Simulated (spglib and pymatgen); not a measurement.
Simulated powder pattern, Co Kα, λ = 1.79026 Å (kinematic, ideal powder, no thermal factors, no anomalous dispersion; the 14 strongest lines at most, above 1 %, up to 2θ = 90°):

```tsv
2θ (°)	I/Imax (%)
13.66	77
26.24	12
35.69	100
36.42	9.4
41.79	9.1
45.64	18
50.76	8.1
51.96	35
56.79	24
59.79	8.2
61.77	13
73.92	8.3
75.71	7.5
88.81	10
```

Pick the candidate that matches the pattern.
(A) NbTeBr3, P2/c (No. 13), a = 6.8657 Å, b = 7.4040 Å, c = 12.7667 Å, α = γ = 90.00°, β = 97.75°
(B) Te6IrBr3, R-3c, hexagonal axes (No. 167), a = b = 15.0590 Å, c = 9.9057 Å, α = β = 90.00°, γ = 120.00°
(C) TeWBr9, P2₁/m (No. 11), a = 7.1129 Å, b = 12.1713 Å, c = 10.3858 Å, α = γ = 90.00°, β = 103.42°
(D) Te7IrCl7, P-1 (No. 2), a = 9.4773 Å, b = 10.3503 Å, c = 11.6648 Å, α = 68.96°, β = 66.67°, γ = 66.89°

B, Te6IrBr3, R-3c, hexagonal axes (No. 167), a = b = 15.0590 Å, c = 9.9057 Å, α = β = 90.00°, γ = 120.00°

Other candidates: TeWBr9, DFT-relaxed, Materials Project mp-29715; NbTeBr3, DFT-relaxed, Materials Project mp-28038; Te7IrCl7, DFT-relaxed, Materials Project mp-1193756.

Structure: Materials Project mp-1188957, relaxed with DFT. By spglib and pymatgen, symprec 0.01 Å.
